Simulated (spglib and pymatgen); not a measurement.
Na₅BrCl₄ in R-3m

Space group R-3m, hexagonal axes (No. 166); a = b = 4.0096 Å, c = 49.0893 Å, α = β = 90.00°, γ = 120.00°

```tsv
atom	site	symmetry	x	y	z
Na	6c	3m	0.0000	0.0000	0.3987
Na	3a	-3m	0.0000	0.0000	0.0000
Na	6c	3m	0.0000	0.0000	0.2029
Br	3b	-3m	0.0000	0.0000	0.5000
Cl	6c	3m	0.0000	0.0000	0.0979
Cl	6c	3m	0.0000	0.0000	0.3006
```

**Question.** Do the factor-group analysis of the Γ-point phonons.

**Answer.** Point group -3m, 10 atoms in the primitive cell, 30 modes. Γ = 4A1g + 4Eg + 6A2u + 6Eu. Acoustic: A2u + Eu. IR active: 5A2u + 5Eu. Raman active: 4A1g + 4Eg. Silent: none. (Labels as in phonopy's character tables, standard setting.)

The structure is the DFT-relaxed one (GGA, GGA+U or r2SCAN) of Materials Project entry mp-1221147. Analysis: spglib and pymatgen, 0.01 Å.
